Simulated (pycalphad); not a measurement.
Computed with pycalphad from the COST 507 light-alloy database (1999), at 1 atm. The data set is of 1999 and partly superseded. Diffusion is slow at the low end, where real alloys seldom reach equilibrium.

### Question
How does the equilibrium phase assembly of Fe-55.79Ti (wt.%) change on cooling from 2150 K to 500 K?

### Answer
| T (K) | phases above | phases below |
|---|---|---|
| 1543.0 | liquid | FETI + liquid |
| 1349.3 | FETI + liquid | bcc + FETI |
| 849.4 | bcc + FETI | FETI + hcp |
Changes were sought between steps of 75 K, so a narrower field can be missed.

Database names, with the compositions (at.%) that they take in these runs: FETI: Fe 50 Ti 50.
